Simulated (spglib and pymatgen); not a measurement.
A powder of Zr4(AlC2)3 is hexagonal.

Simulated powder pattern, Cu Kα, λ = 1.54184 Å (kinematic, ideal powder, no thermal factors, no anomalous dispersion; the 18 strongest lines at most, above 1 %, up to 2θ = 90°):

| 2θ (°) | I/Imax (%) |
|---|---|
| 5.35 | 100 |
| 10.71 | 6.6 |
| 31.92 | 9.8 |
| 32.52 | 13 |
| 32.74 | 54 |
| 33.77 | 23 |
| 36.37 | 12 |
| 37.92 | 42 |
| 38.14 | 9.9 |
| 39.62 | 23 |
| 41.44 | 8.8 |
| 54.57 | 9.1 |
| 54.86 | 29 |
| 57.06 | 7.5 |
| 65.24 | 11 |
| 65.37 | 7.4 |
| 68.62 | 7.0 |
| 68.77 | 10 |

**Question.** Assign Miller indices and find the cell.

**Answer.** Centring P, a = b = 3.3473 Å, c = 33.0370 Å, α = β = 90.00°, γ = 120.00°. Lines: 5.35° (0002), 10.71° (0004), 31.92° (1 0 -1 3), 32.52° (0 0 0 12), 32.74° (1 0 -1 4), 33.77° (1 0 -1 5), 36.37° (1 0 -1 7), 37.92° (1 0 -1 8), 38.14° (0 0 0 14), 39.62° (1 0 -1 9), 41.44° (1 0 -1 10), 54.57° (1 0 -1 16), 54.86° (1 1 -2 0), 57.06° (1 0 -1 17), 65.24° (1 1 -2 12), 65.37° (2 0 -2 4), 68.62° (2 0 -2 8), 68.77° (1 1 -2 14). The structure behind the pattern has space group P6₃/mmc (No. 194); the lines alone need not fix it.

The structure is the DFT-relaxed one (GGA, GGA+U or r2SCAN) of Materials Project entry mp-569326. Analysis: spglib and pymatgen, 0.01 Å.
